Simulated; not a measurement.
A geometry relaxed with B3LYP-D3(BJ)/def2-TZVP, charge 0, multiplicity 1:

```xyz
6

H     -1.5933    -0.4143     1.1013
H      2.1302     0.1374    -0.5983
Si     1.6720    -0.5845     0.6635
H     -0.7069     1.4855    -0.0749
Si    -0.5808     0.0131     0.1027
H     -0.9211    -0.6371    -1.1943
```

**Question.** Write the SMILES of this molecule.

**Answer.** `[SiH][SiH3]`
